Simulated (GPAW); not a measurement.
# Collinear magnetic orders of La2Fe2S2O3 with GPAW

Aim: find out whether La2Fe2S2O3 carries moments, and which collinear order costs least.

Program: GPAW 26.7.0. Level of theory: PBE with U = 4.5 eV on Fe d; plane waves with GPAW's PAW setups, scalar-relativistic. Results are calculated unless marked as measured.

**What experiment says.**

For La2Fe2O3S2, tetragonal layered oxychalcogenide (solid-state synthesised powder, 4 K), “Magnetic and Structural Properties of the Iron Oxychalcogenides La2O2Fe2OM2 (M= S, Se)” (2018, arxiv:1801.00342) gives, by neutron powder diffraction, magnetic Rietveld: moment (ordered Fe2+ moment) 2.32 ± 0.04 μB [moment depends on the assumed non-collinear AFM3 magnetic model].

## (1) Set-up

Symmetry: I4/mmm, No. 139, tetragonal system. Conventional cell: a = 4.048 Å, b = 4.048 Å, c = 18.184 Å, α = 90.00°, β = 90.00°, γ = 90.00°. Nearest to La lie 5 O at 2.37 to 3.31 Å and 4 S at 3.27 Å. Nearest to Fe lie 2 O at 2.02 Å and 4 S at 2.66 Å. Nearest to S lie 4 Fe at 2.66 Å and 4 La at 3.27 Å. O has 4 La at 2.37 Å nearest. Nearest to O lie 4 Fe at 2.02 Å. Farther neighbours and most contacts between anions are not listed.

The cell comes from a database of computed structures and need not be the stable phase.

## (2) Order 1, typed as ferro ++

The parallel start comes first: it fits the smallest cell, keeps the most symmetry and shows whether parallel moments form. A Hubbard U of customary size acts on the open shell; it was not fitted to this crystal.

Contents of order1.py:

```python
import json
import numpy as np
from ase import Atoms
from ase.parallel import paropen, parprint
from gpaw import GPAW

atoms = Atoms(['La', 'La', 'Fe', 'Fe', 'S', 'S', 'O', 'O', 'O'],
    cell=[[-2.023877, 2.023877, 9.092222],
         [2.023877, -2.023877, 9.092222],
         [2.023877, 2.023877, -9.092222]],
    scaled_positions=[[0.181801, 0.181801, 0.0],
         [0.818199, 0.818199, 0.0],
         [0.5, 0.0, 0.5],
         [0.0, 0.5, 0.5],
         [0.404915, 0.404915, 0.0],
         [0.595085, 0.595085, 0.0],
         [0.75, 0.25, 0.5],
         [0.25, 0.75, 0.5],
         [0.0, 0.0, 0.0]],
    pbc=True,
    magmoms=[0.0, 0.0, 4.0, 4.0, 0.0, 0.0, 0.0, 0.0, 0.0])
atoms.calc = GPAW(mode={'name': 'pw', 'ecut': 700},
    xc='PBE',
    kpts={'size': (8, 8, 8), 'gamma': True},
    occupations={'name': 'fermi-dirac', 'width': 0.05},
    convergence={'density': 1e-05, 'energy': 1e-05},
    maxiter=200,
    setups={'Fe': ':d,4.5'},
    symmetry={'tolerance': 1e-4},
    txt='order1.txt')
e = atoms.get_potential_energy(force_consistent=True)
res = {'free_energy': e, 'energy_sigma0': atoms.get_potential_energy(), 'fermi_energy': atoms.calc.get_fermi_level()}
res['moments'] = atoms.get_magnetic_moments().tolist()
res['total'] = atoms.get_magnetic_moment()
parprint('site moments (muB):', np.round(res['moments'], 3))
parprint(f"total moment: {res['total']:.3f} muB")
parprint(f'free energy: {e:.6f} eV')
atoms.calc.write('order1.gpw')
with paropen('results.json', 'w') as f:
    json.dump(res, f)
```

Run with:

```console
> OMP_NUM_THREADS=1 mpirun -n 4 gpaw python order1.py > order1.log
```

What it wrote:

```text
UserWarning: The angles between your unit-cell vectors are 155.5, 155.5 and 34.9 degrees.  Results may be wrong!  Please Niggli-reduce your unit-cell so that the angles are closer to 90 degrees:

  from ase.build import niggli_reduce
  niggli_reduce(atoms)

UserWarning: The angles between your unit-cell vectors are 155.5, 155.5 and 34.9 degrees.  Results may be wrong!  Please Niggli-reduce your unit-cell so that the angles are closer to 90 degrees:

  from ase.build import niggli_reduce
  niggli_reduce(atoms)

UserWarning: The angles between your unit-cell vectors are 155.5, 155.5 and 34.9 degrees.  Results may be wrong!  Please Niggli-reduce your unit-cell so that the angles are closer to 90 degrees:

  from ase.build import niggli_reduce
  niggli_reduce(atoms)

UserWarning: The angles between your unit-cell vectors are 155.5, 155.5 and 34.9 degrees.  Results may be wrong!  Please Niggli-reduce your unit-cell so that the angles are closer to 90 degrees:

  from ase.build import niggli_reduce
  niggli_reduce(atoms)

site moments (muB): [1.000e-02 1.000e-02 3.579e+00 3.579e+00 8.300e-02 8.300e-02 3.000e-03
 3.000e-03 1.320e-01]
total moment: 8.000 muB
free energy: -67.491786 eV

--- order1.txt ---
Input parameters:
  mode=PW(ecut=700),
  convergence={'density': 1e-05, 'energy': 1e-05},
  kpts=MonkhorstPack(size=(8, 8, 8), gamma=True),
  maxiter=200,
  occupations=Occupations(name='fermi-dirac', width=0.05),
  setups={'Fe': ':d,4.5'},
  symmetry=Symmetry(tolerance=0.0001),
  xc=XC(name='PBE')

Diagonalizing LCAO Hamiltonian
Converting LCAO to pw mode

       La

       S

       S

         O

            O
       La

         Fe
       O    Fe

Atoms  # Å, Bohr magnetons
|   | symbol |         x |         y |         z |    initial magnetic moments |
|---|--------|-----------|-----------|-----------|-----------------------------|
| 0 |     La | -0.000000 |  0.000000 |  3.305950 | ( 0.0000,  0.0000,  0.0000) |
| 1 |     La |  0.000000 | -0.000000 | 14.878494 | ( 0.0000,  0.0000,  0.0000) |
| 2 |     Fe |  0.000000 |  2.023877 |  0.000000 | ( 0.0000,  0.0000,  4.0000) |
| 3 |     Fe |  2.023877 |  0.000000 |  0.000000 | ( 0.0000,  0.0000,  4.0000) |
| 4 |      S | -0.000000 |  0.000000 |  7.363154 | ( 0.0000,  0.0000,  0.0000) |
| 5 |      S | -0.000000 |  0.000000 | 10.821290 | ( 0.0000,  0.0000,  0.0000) |
| 6 |      O |  0.000000 |  2.023877 |  4.546111 | ( 0.0000,  0.0000,  0.0000) |
| 7 |      O |  2.023877 |  0.000000 |  4.546111 | ( 0.0000,  0.0000,  0.0000) |
| 8 |      O |  0.000000 |  0.000000 |  0.000000 | ( 0.0000,  0.0000,  0.0000) |

Unit cell  # Å
| periodic |         x |         y |         z |  lengths |     angles |
|----------|-----------|-----------|-----------|----------|------------|
|      yes | -2.023877 |  2.023877 |  9.092222 | 9.532086 | 155.483008 |
|      yes |  2.023877 | -2.023877 |  9.092222 | 9.532086 | 155.483008 |
|      yes |  2.023877 |  2.023877 | -9.092222 | 9.532086 |  34.947578 |

Number of symmetries: 16

BZ-sampling:
  Number of BZ points: 512
  Number of IBZ points: 59

  Monkhorst-Pack size: [8, 8, 8]
  Monkhorst-Pack shift: [0.0625, 0.0625, 0.0625]

K-points  # in reciprocal-cell coordinates
|     |                                coordinates |     weight |
|-----|--------------------------------------------|------------|
|   0 | (  0.00000000,   0.00000000,   0.00000000) | 0.00195312 |
|   1 | (  0.12500000,  -0.12500000,   0.00000000) | 0.00781250 |
|   2 | (  0.12500000,  -0.12500000,   0.12500000) | 0.00781250 |
|   3 | (  0.12500000,   0.00000000,   0.00000000) | 0.01562500 |
|   4 | (  0.12500000,   0.12500000,  -0.12500000) | 0.00390625 |
|   5 | (  0.25000000,  -0.25000000,   0.00000000) | 0.00781250 |
|   6 | (  0.25000000,  -0.25000000,   0.12500000) | 0.01562500 |
|   7 | (  0.25000000,  -0.25000000,   0.25000000) | 0.00781250 |
|   8 | (  0.25000000,  -0.12500000,   0.00000000) | 0.03125000 |
|   9 | (  0.25000000,  -0.12500000,   0.12500000) | 0.01562500 |
| ... |                                            |            |
|  58 | (  0.50000000,   0.50000000,   0.50000000) | 0.00195312 |

Plane wave coefficients: 6312
Cutoff: 700.0 eV

Spin-components: 2 (collinear spins)
Bands:           50
Projectors:      53
Spin-degeneracy: 1
Datatype:        complex128

Parallelization:
  kpt:    4
  domain: 1
  band:   1

Density:
  Valence electrons: 68.0
  Components: 2
  Grid points: [60 60 60]
  Charge: 0.0  # |e|

Potential:
  Grid points: [60 60 60]

species:
  La:
    name:    Lanthanum
    Z:       57.0
    valence: 11
    core:    46
    charge:  0.0  # [|e|]
    compensation charges:
      type: gauss
      rc: 0.35  # [Å]
      lmax: 2
    cutoffs:
      filter: 1.17  # [Å]
      core: 2.19  # [Å]
    projectors
    | kind |    occ | energy [eV] | rcut [Å] |
    |------|--------|-------------|----------|
    |   5s |  2.000 |     -38.923 |    1.164 |
    |   6s |  2.000 |      -3.679 |    1.164 |
    |   5p |  6.000 |     -22.400 |    1.164 |
    |   6p |  0.000 |      -1.352 |    1.164 |
    |   5d |  1.000 |      -3.090 |    1.164 |
    |   4f |  0.000 |      -4.340 |    1.164 |
    |    d |        |      24.122 |    1.164 |
    |    f |        |      22.872 |    1.164 |

    Using partial waves for La as LCAO basis

  Fe:
    name:    Iron
    Z:       26.0
    valence: 8
    core:    18
    charge:  0.0  # [|e|]
    Hubbard: {U: 4.5,  # eV
              l: 2,
              scale: True}
    compensation charges:
      type: gauss
      rc: 0.33  # [Å]
      lmax: 2
    cutoffs:
      filter: 2.06  # [Å]
      core: 2.67  # [Å]
    projectors
    | kind |    occ | energy [eV] | rcut [Å] |
    |------|--------|-------------|----------|
    |   4s |  2.000 |      -5.291 |    1.164 |
    |   4p |  0.000 |      -1.326 |    1.058 |
    |   3d |  6.000 |      -7.505 |    1.058 |
    |    s |        |      21.920 |    1.164 |
    |    p |        |      25.885 |    1.058 |
    |    d |        |      19.706 |    1.058 |

    Using partial waves for Fe as LCAO basis

  S:
    name:    Sulfur
    Z:       16.0
    valence: 6
    core:    10
    charge:  0.0  # [|e|]
    compensation charges:
      type: gauss
      rc: 0.24  # [Å]
      lmax: 2
    cutoffs:
      filter: 1.77  # [Å]
      core: 1.66  # [Å]
    projectors
    | kind |    occ | energy [eV] | rcut [Å] |
    |------|--------|-------------|----------|
    |   3s |  2.000 |     -17.254 |    0.974 |
    |   3p |  4.000 |      -7.008 |    0.979 |
    |    s |        |       9.957 |    0.974 |
    |    p |        |      20.203 |    0.979 |
    |    d |        |       0.000 |    0.900 |

    Using partial waves for S as LCAO basis

  O:
    name:    Oxygen
    Z:       8.0
    valence: 6
    core:    2
    charge:  0.0  # [|e|]
    compensation charges:
      type: gauss
      rc: 0.21  # [Å]
      lmax: 2
    cutoffs:
      filter: 1.17  # [Å]
      core: 0.83  # [Å]
    projectors
    | kind |    occ | energy [eV] | rcut [Å] |
    |------|--------|-------------|----------|
    |   2s |  2.000 |     -23.961 |    0.688 |
    |   2p |  4.000 |      -9.029 |    0.598 |
    |    s |        |       3.251 |    0.688 |
    |    p |        |      18.182 |    0.598 |
    |    d |        |       0.000 |    0.619 |

    Using partial waves for O as LCAO basis

Reference energy: -559302.951341  # eV

eigensolver:
  PPCG
  Converge bands: occupied
  niter=2

density mixing:
  MSR1-Mixer
  Pratt-step length: 0.05
  Maximum mixing coefficient: 0.75
  Old densities: 10
  SVD Regularization: 0.005
  Good broyden scale: 1.0
  Trust region scale: 1.0
  Backstep threshold: 4.0
  History deletion threshold: 6.0
  Fourier metric: weight=20.0, sigma=0.015

occupation numbers:
  Fermi-Dirac:
    width: 0.0500  # eV

poisson solver:
  ecut: 5600.0  # eV

xc functional:
  name: PBE with 2 nearest neighbor stencil

convergence criteria:
- Maximum integral of absolute [dens]ity change: 1e-05 electrons / valence electron
- Maximum [total energy] change in last 3 cyles: 1e-05 eV / valence electron
- Maximum integral of absolute [eigenst]ate change: 4e-08 eV^2 / valence electron
maximum number of iterations: 200

SCF iterations
|iter     |      energy | eigst |  dens |  magmom |
|---------|-------------|-------|-------|---------|
|iter:   1|       0s |  -71.126611 | +0.47 |       |  +8.0221|
|iter:   2|      51s |  -69.192606 | -0.48 | -0.90 |  +8.0217|
|iter:   3|     102s |  -65.836386 | +0.55 | -0.94 |  +7.9996|
|iter:   4|     153s |  -66.128691 | -0.33 | -1.27 |  +7.9990|
|iter:   5|     204s |  -66.333987 | -1.09 | -1.44 |  +8.0004|
|iter:   6|     253s |  -66.765646 | -1.41 | -1.66 |  +7.9996|
|iter:   7|     302s |  -67.467614 | -1.08 | -1.80 |  +7.9998|
|iter:   8|     353s |  -67.483227 | -1.87 | -2.03 |  +8.0002|
|iter:   9|     405s |  -67.489105 | -2.43 | -2.37 |  +8.0003|
|iter:  10|     456s |  -67.487767 | -2.97 | -2.54 |  +8.0001|
|iter:  11|     507s |  -67.490739 | -2.99 | -2.77 |  +8.0000|
|iter:  12|     558s |  -67.491549 | -3.91 | -3.13 |  +8.0000|
|iter:  13|     609s |  -67.491640 | -4.35 | -3.58 |  +8.0000|
|iter:  14|     658s |  -67.491724c| -4.50 | -3.80 |  +8.0000|
|iter:  15|     707s |  -67.491779c| -4.44 | -3.95 |  +8.0000|
|iter:  16|     755s |  -67.491785c| -5.28 | -4.18 |  +8.0000|
|iter:  17|     804s |  -67.491785c| -6.20 | -4.62 |  +8.0000|
|iter:  18|     852s |  -67.491786c| -6.42 | -5.03c|  +8.0000|
|iter:  19|     897s |  -67.491786c| -7.16 | -5.39c|  +8.0000|
|iter:  20|     925s |  -67.491786c| -7.63c| -5.83c|  +8.0000|

Converged in 20 steps
Energy contributions relative to reference atoms: (reference = -559302.951341)

Energy contributions:
  Kinetic:         131.527150
  Coulomb:        -118.734947
  Zero:             -0.353695
  External:          0.000000
  Xc:              -79.930294
  Entropy:          -0.000000
  Spinorbit:         0.000000
  ----------------------------
  Free energy:     -67.491786
  Extrapolated:    -67.491786

dipole moment: (-44.526400, -44.526400, 105.591007)  # |e|*Ang

Total magnetic moment: (0.000000, 0.000000, 8.000000)

Local magnetic moments
|        x |        y |        z |
|----------|----------|----------|
| 0.000000 | 0.000000 | 0.009644 |  # La   0
| 0.000000 | 0.000000 | 0.009644 |  # La   1
| 0.000000 | 0.000000 | 3.579069 |  # Fe   2
| 0.000000 | 0.000000 | 3.579069 |  # Fe   3
| 0.000000 | 0.000000 | 0.083444 |  # S    4
| 0.000000 | 0.000000 | 0.083444 |  # S    5
| 0.000000 | 0.000000 | 0.003361 |  # O    6
| 0.000000 | 0.000000 | 0.003361 |  # O    7
| 0.000000 | 0.000000 | 0.131800 |  # O    8

Fermi level: 8.675
Eigenvalues  # (at kpt = [0.000, 0.000, 0.000])
| band index |      eig [eV] | occ [0-1] |      eig [eV] | occ [0-1] |
|------------|---------------|-----------|---------------|-----------|
|          0 |       -23.056 |     1.000 |       -23.047 |     1.000 |
|        ... |               |           |               |           |
|         26 |         4.743 |     1.000 |         7.104 |     1.000 |
|         27 |         4.874 |     1.000 |         7.104 |     1.000 |
|         28 |         4.874 |     1.000 |         7.174 |     1.000 |
|         29 |         4.921 |     1.000 |         7.542 |     1.000 |
|         30 |         5.923 |     1.000 |         9.449 |     0.000 |
|         31 |         5.923 |     1.000 |        10.689 |     0.000 |
|         32 |         5.934 |     1.000 |        10.730 |     0.000 |
|         33 |         7.003 |     1.000 |        11.316 |     0.000 |
|         34 |         7.003 |     1.000 |        11.316 |     0.000 |
|         35 |         7.425 |     1.000 |        11.478 |     0.000 |
|         36 |         7.491 |     1.000 |        11.647 |     0.000 |
|         37 |         7.491 |     1.000 |        11.795 |     0.000 |
|         38 |        10.625 |     0.000 |        11.986 |     0.000 |
|         39 |        11.048 |     0.000 |        11.986 |     0.000 |
|         40 |        11.262 |     0.000 |        12.033 |     0.000 |
|         41 |        11.786 |     0.000 |        12.033 |     0.000 |
|        ... |               |           |               |           |
|         49 |        12.168 |     0.000 |        12.736 |     0.000 |

Gap: 1.612 eV
Transition (v -> c):
  (s=0, k=55, n=37, [0.50, 0.50, 0.12]) -> (s=1, k=0, n=30, [0.00, 0.00, 0.00])
Direct/indirect transitions are different
Direct gap: 1.729 eV
Transition at: (s=0->1, k=58, n=37, [0.50, 0.50, 0.50])
```

Wall time 17 min (4 MPI ranks of Arm Neoverse V2, shared host); peak memory 4.1 GiB; 68 min of CPU time.

The program warns that the cell vectors are strongly skewed. A reduced cell would be the safer input.

Spin moment in the augmentation sphere by atom:

```csv
atom,spin moment in the augmentation sphere (μB)
La1,0.01
La2,0.01
Fe3,3.58
Fe4,3.58
S5,0.08
S6,0.08
O7,0.00
O8,0.00
O9,0.13
```

Read from the output:

```
magnetization : 8 μB
final state   : ferromagnetic
```

After 20 cycles the largest moment stands at 3.58 μB.

(Continued in part 2 of 2.)

[Logs and program files are shortened in this print: banners, set-up blocks, solver, clock and traceback lines can be left out without a mark of their own.]

[Logs are printed without paths, hosts, clocks, repeated set-up lines and the standing remarks that a program may print on its own settings, such as how far it seeks lower states.]

[Hosts, paths, dates, database ids (printed as entryN), source tags and the programs' standing remarks are cut or masked in the printed files.]

[Where a cell is said to come from a database of computed structures, the database is the Materials Project.]
